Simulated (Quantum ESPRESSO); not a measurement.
# Magnetic state of CrFe3 from several starts, part 2 of 2

Aim: find out which collinear order of CrFe3 costs least.

Quantum ESPRESSO 7.5; PBE; plane waves with GBRV 1.5 PBE potentials, no spin-orbit coupling.

So far, absolute magnetization (μB): step 2 (run 1, typed as ferro ++++++++) 15.9.

## Step 3: Start 2: ferri +++++−−+

pw.in reads:

```
&CONTROL
  calculation = 'scf'
  prefix = 'pwscf'
  outdir = './tmp'
  pseudo_dir = './pseudo'
  disk_io = 'nowf'
/
&SYSTEM
  ibrav = 0
  celldm(1) = 8
  nat = 8
  ntyp = 2
  ecutwfc = 40
  ecutrho = 280
  nbnd = 81
  occupations = 'smearing'
  smearing = 'fd'
  degauss = 0.00367493
  nspin = 2
  starting_magnetization(1) = 0.1562
  starting_magnetization(2) = -0.2143
/
&ELECTRONS
  conv_thr = 1.6d-08
  electron_maxstep = 150
  mixing_beta = 0.3
/
ATOMIC_SPECIES
Fe     55.8450 fe_pbe_v1.5.uspp.F.UPF
Cr     51.9961 cr_pbe_v1.5.uspp.F.UPF
CELL_PARAMETERS alat
   1.3562328180674    0.0000000000000    0.0000000000000
   0.0000000000000    1.3562328180674    0.0000000000000
   0.0000000000000    0.0000000000000    0.6781164090337
ATOMIC_POSITIONS crystal
Fe      0.0000000000    0.0000000000    0.0000000000
Fe      0.2500000000    0.2500000000    0.5000000000
Fe      0.0000000000    0.5000000000    0.0000000000
Fe      0.2500000000    0.7500000000    0.5000000000
Fe      0.5000000000    0.0000000000    0.0000000000
Cr      0.7500000000    0.2500000000    0.5000000000
Cr      0.5000000000    0.5000000000    0.0000000000
Fe      0.7500000000    0.7500000000    0.5000000000
K_POINTS automatic
6 6 11 0 0 0
```

Launch:

```bash
> OMP_NUM_THREADS=1 mpirun -n 4 pw.x -nk 4 -in pw.in > pw.out
```

The program printed:

```text
[banner, memory and clock lines left out]
Program PWSCF v.7.5 starts

     Message from routine setup:
     using ibrav=0 with symmetry is DISCOURAGED, use correct ibrav instead

     bravais-lattice index     =            0
     lattice parameter (alat)  =       8.0000  a.u.
     unit-cell volume          =     638.6203 (a.u.)^3
     number of atoms/cell      =            8
     number of atomic types    =            2
     number of electrons       =       124.00
     number of Kohn-Sham states=           81
     kinetic-energy cutoff     =      40.0000  Ry
     charge density cutoff     =     280.0000  Ry
     scf convergence threshold =      1.6E-08
     mixing beta               =       0.3000
     number of iterations used =            8  plain     mixing
     Exchange-correlation=  SLA  PW   PBX  PBC
                           (   1   4   3   4   0   0   0)

     celldm(1)=   8.000000  celldm(2)=   0.000000  celldm(3)=   0.000000
     celldm(4)=   0.000000  celldm(5)=   0.000000  celldm(6)=   0.000000

     crystal axes: (cart. coord. in units of alat)
               a(1) = (   1.356233   0.000000   0.000000 )
               a(2) = (   0.000000   1.356233   0.000000 )
               a(3) = (   0.000000   0.000000   0.678116 )

     reciprocal axes: (cart. coord. in units 2 pi/alat)
               b(1) = (  0.737337  0.000000  0.000000 )
               b(2) = (  0.000000  0.737337  0.000000 )
               b(3) = (  0.000000  0.000000  1.474673 )

     PseudoPot. # 1 for Fe read from file:
     fe_pbe_v1.5.uspp.F.UPF
     Pseudo is Ultrasoft + core correction, Zval = 16.0

     PseudoPot. # 2 for Cr read from file:
     cr_pbe_v1.5.uspp.F.UPF
     Pseudo is Ultrasoft + core correction, Zval = 14.0

     atomic species   valence    mass     pseudopotential
     Fe               16.00    55.84500     Fe( 1.00)
     Cr               14.00    51.99610     Cr( 1.00)

     Starting magnetic structure
     atomic species   magnetization
     Fe              0.156
     Cr             -0.214

      8 Sym. Ops., with inversion, found ( 4 have fractional translation)

   Cartesian axes

     site n.     atom                  positions (alat units)
         1        Fe     tau(   1) = (   0.0000000   0.0000000   0.0000000  )
         2        Fe     tau(   2) = (   0.3390582   0.3390582   0.3390582  )
         3        Fe     tau(   3) = (   0.0000000   0.6781164   0.0000000  )
         4        Fe     tau(   4) = (   0.3390582   1.0171746   0.3390582  )
         5        Fe     tau(   5) = (   0.6781164   0.0000000   0.0000000  )
         6        Cr     tau(   6) = (   1.0171746   0.3390582   0.3390582  )
         7        Cr     tau(   7) = (   0.6781164   0.6781164   0.0000000  )
         8        Fe     tau(   8) = (   1.0171746   1.0171746   0.3390582  )

     number of k points=    78  Fermi-Dirac smearing, width (Ry)=  0.0037
                       cart. coord. in units 2pi/alat
        k(    1) = (   0.0000000   0.0000000   0.0000000), wk =   0.0025253
        k(    2) = (   0.0000000   0.0000000   0.1340612), wk =   0.0050505
        k(    3) = (   0.0000000   0.0000000   0.2681224), wk =   0.0050505
        k(    4) = (   0.0000000   0.0000000   0.4021836), wk =   0.0050505
        k(    5) = (   0.0000000   0.0000000   0.5362447), wk =   0.0050505
        [... 73 further k-points ...]

     Dense  grid:    50493 G-vectors     FFT dimensions: (  60,  60,  30)

     Smooth grid:    21845 G-vectors     FFT dimensions: (  48,  48,  24)

     Check: negative core charge=   -0.000055
     Generating pointlists ...
     new r_m :   0.2422 (alat units)  1.9380 (a.u.) for type    1
     new r_m :   0.2422 (alat units)  1.9380 (a.u.) for type    2

     Initial potential from superposition of free atoms

     starting charge     115.9999, renormalised to     124.0000

     negative rho (up, down):  1.580E-03 2.455E-03
     Starting wfcs are   98 randomized atomic wfcs

     Self-consistent Calculation

     iteration #  1     ecut=    40.00 Ry     beta= 0.30
     Davidson diagonalization with overlap
     ethr =  1.00E-02,  avg # of iterations =  2.9

     negative rho (up, down):  2.143E-03 2.206E-03

     total energy              =   -1848.66854830 Ry
     estimated scf accuracy    <      20.66746130 Ry

     total magnetization       =     7.46 Bohr mag/cell
     absolute magnetization    =    12.69 Bohr mag/cell

     iteration #  2     ecut=    40.00 Ry     beta= 0.30
     Davidson diagonalization with overlap
     ethr =  1.00E-02,  avg # of iterations =  2.8

     negative rho (up, down):  2.429E-03 2.479E-03

     total energy              =   -1847.44224912 Ry
     estimated scf accuracy    <      47.89056361 Ry

     total magnetization       =     6.64 Bohr mag/cell
     absolute magnetization    =     8.40 Bohr mag/cell

     [... further iterations left out ...]

     iteration # 20     ecut=    40.00 Ry     beta= 0.30
     Davidson diagonalization with overlap
     ethr =  8.49E-11,  avg # of iterations =  2.0

     negative rho (up, down):  2.434E-03 1.571E-03

     total energy              =   -1853.04355457 Ry
     estimated scf accuracy    <       0.00000002 Ry

     total magnetization       =    12.71 Bohr mag/cell
     absolute magnetization    =    15.91 Bohr mag/cell

     iteration # 21     ecut=    40.00 Ry     beta= 0.30
     Davidson diagonalization with overlap
     ethr =  2.01E-11,  avg # of iterations =  2.1

     negative rho (up, down):  2.434E-03 1.571E-03

     Magnetic moment per site  (integrated on atomic sphere of radius R)
     atom   1 (R=0.242)  charge= 14.4371  magn=  2.4519
     atom   2 (R=0.242)  charge= 14.4410  magn=  2.3257
     atom   3 (R=0.242)  charge= 14.4410  magn=  2.3257
     atom   4 (R=0.242)  charge= 14.4371  magn=  2.4519
     atom   5 (R=0.242)  charge= 14.4410  magn=  2.3257
     atom   6 (R=0.242)  charge= 12.1718  magn= -0.5375
     atom   7 (R=0.242)  charge= 12.1718  magn= -0.5375
     atom   8 (R=0.242)  charge= 14.4410  magn=  2.3257

     End of self-consistent calculation

     Number of k-points >= 100: set verbosity='high' to print the bands.

     the Fermi energy is    17.9098 ev

!    total energy              =   -1853.04355459 Ry
     estimated scf accuracy    <          2.8E-09 Ry
     smearing contrib. (-TS)   =      -0.00373936 Ry
     internal energy E=F+TS    =   -1853.03981523 Ry

     The total energy is F=E-TS. E is the sum of the following terms:
     one-electron contribution =    -825.78900483 Ry
     hartree contribution      =     483.25327658 Ry
     xc contribution           =    -220.04257460 Ry
     ewald contribution        =   -1290.46151238 Ry

     total magnetization       =    12.71 Bohr mag/cell
     absolute magnetization    =    15.90 Bohr mag/cell

     convergence has been achieved in  21 iterations
```

The job ended after 5.1 min (4 MPI ranks of Arm Neoverse V2, shared host; peak memory 1.1 GiB).

Spin moment in the atom's sphere by atom:

```tsv
atom	spin moment in the atom's sphere (μB)
Fe1	2.45
Fe2	2.33
Fe3	2.33
Fe4	2.45
Fe5	2.33
Cr6	-0.54
Cr7	-0.54
Fe8	2.33
```

Read from the output:

| Item | Value |
| --- | --- |
| smearing term TS | 0.05088 eV |
| magnetization | 12.71 μB |
| absolute magnetization | 15.90 μB |
| final state | ferrimagnetic |

Spin density in the ab plane of the conventional cell at fractional z = 0.250, with atoms of Fe and Cr within 0.2 Å of it.

Ten even steps from '_' (-0.6 e/Å³) to '@' (4.9 e/Å³), each cell a mean:
```
..............................................
........::====::................--==--........
........--%%%%--................++@@++........
........::++++::................==**==........
..............................................
..............................................
....................________..................
**--..............__________................++
@@==..............__________..............::##
==::..............__________................==
......................__......................
..............................................
..........::::..................::::::........
........::##**::................==##==........
........::####::................++@@++........
..........----..................::--::........
..............................................
____........................................__
______..............::----................____
______..............==@@##::..............____
______..............--%%**::..............____
____..................::::..................__
..............................................
```
Columns run along a (8.1 Å), rows up along b (8.1 Å), edges of the conventional cell, whose origin can differ from the input's. Atoms in or near the plane, at fractional coordinates: Fe at (0.00, 0.62), Fe at (0.50, 0.13), Fe at (0.25, 0.88), Fe at (0.75, 0.37), Fe at (0.25, 0.38), Fe at (0.75, 0.88), Cr at (0.00, 0.12), Cr at (0.50, 0.62).

Valence density in the ab plane of the conventional cell at fractional z = 0.250, with atoms of Fe and Cr within 0.2 Å of it. It is the smooth field of the valence electrons, not physical close to the nuclei.

Values in e/Å³, 12 rows by 16 columns, each cell a mean:
```
 0  0  0  4  6  1  0  0  0  0  0  4  6  1  0  0
 0  0  1 14 19  3  0  0  0  0  1 14 19  3  0  0
 0  0  0  1  2  0  0  0  0  0  0  1  2  0  0  0
 6  1  0  0  0  0  0  3  5  1  0  0  0  0  0  4
19  3  0  0  0  0  1 10 12  3  0  0  0  0  1 14
 2  0  0  0  0  0  0  1  2  0  0  0  0  0  0  1
 0  0  0  4  6  1  0  0  0  0  0  4  6  1  0  0
 0  0  1 14 19  3  0  0  0  0  1 14 19  3  0  0
 0  0  0  1  2  0  0  0  0  0  0  1  2  0  0  0
 5  1  0  0  0  0  0  4  6  1  0  0  0  0  0  3
12  3  0  0  0  0  1 14 19  3  0  0  0  0  1 10
 2  0  0  0  0  0  0  1  2  0  0  0  0  0  0  1
```
Columns run along a (8.1 Å), rows up along b (8.1 Å), edges of the conventional cell, whose origin can differ from the input's. Atoms in or near the plane, at fractional coordinates: Fe at (0.00, 0.62), Fe at (0.50, 0.13), Fe at (0.25, 0.88), Fe at (0.75, 0.37), Fe at (0.25, 0.38), Fe at (0.75, 0.88), Cr at (0.00, 0.12), Cr at (0.50, 0.62).

## Step 4: Start 3: no spin polarisation

pw.in, as its differences from that of step 3:

```diff
@@ -14,3 +14,3 @@
   ecutrho = 280
-  nbnd = 81
+  nbnd = 77
   occupations = 'smearing'
@@ -18,5 +18,2 @@
   degauss = 0.00367493
-  nspin = 2
-  starting_magnetization(1) = 0.1562
-  starting_magnetization(2) = -0.2143
 /
```

The program printed:

```text
     [... lines left out ...]
Program PWSCF v.7.5 starts
     [... lines left out ...]
     number of atoms/cell      =            8
     [... lines left out ...]
     number of electrons       =       124.00
     number of Kohn-Sham states=           77
     kinetic-energy cutoff     =      40.0000  Ry
     charge density cutoff     =     280.0000  Ry
     scf convergence threshold =      1.6E-08
     [... lines left out ...]
      8 Sym. Ops., with inversion, found ( 4 have fractional translation)
     [... lines left out ...]
     number of k points=    78  Fermi-Dirac smearing, width (Ry)=  0.0037
     [... lines left out ...]
     iteration # 21     ecut=    40.00 Ry     beta= 0.30
     [... lines left out ...]
     the Fermi energy is    17.8395 ev
!    total energy              =   -1852.81085657 Ry
     estimated scf accuracy    <          3.4E-09 Ry
     smearing contrib. (-TS)   =      -0.01700188 Ry
     [... lines left out ...]
     convergence has been achieved in  21 iterations
```

The job ended after 2.4 min (4 MPI ranks; peak memory 0.76 GiB).

Numbers from this step:

```yaml
smearing_term_ts: 0.2313 eV
final_state: non-magnetic (no spin polarisation)
```

## Step 5: Energies of the orders

An order is kept where moments of 0.15 μB or more survive with the typed signs; meshes match where a doubled cell samples the same k points as the first cell.

Ferrimagnetic means that a moment over 0.15 μB on a transition or rare-earth metal, induced ones included, opposes the net moment. Orders:

```tsv
start	final state	typed order kept	energy over the lowest (meV a seeded atom)	largest site moment (μB)	net moment (μB a cell of the first run)	mesh matched	CPU time (s)
ferro ++++++++	ferrimagnetic	no	0	2.452	12.71	yes	1263
ferri +++++--+	ferrimagnetic	yes	0	2.452	12.71	yes	1234
no spin polarisation	non-magnetic	-	395.8	0	0	yes	581.5
```

## Step 6: What came out

```yaml
lowest_state_found: ferrimagnetic (from ferro ++++++++ and ferri +++++--+)
largest_site_moment: 2.45 μB
state_without_moments: 396 meV a seeded atom higher
```

In words: 1 start left the typed signs, so such an energy belongs to the state reached, not the one typed. This is the lowest of 3 collinear or spinless starts, no proof of the ground state. The cell was built by rule and the atoms were not relaxed, which can move these energies.

[Logs and program files are shortened in this print: banners, set-up blocks, solver, clock and traceback lines can be left out without a mark of their own.]

[Logs are printed without paths, hosts, clocks, repeated set-up lines and the standing remarks that a program may print on its own settings, such as how far it seeks lower states.]

[Hosts, paths, dates, database ids (printed as entryN), source tags and the programs' standing remarks are cut or masked in the printed files.]

[Where a cell is said to come from a database of computed structures, the database is the Materials Project.]
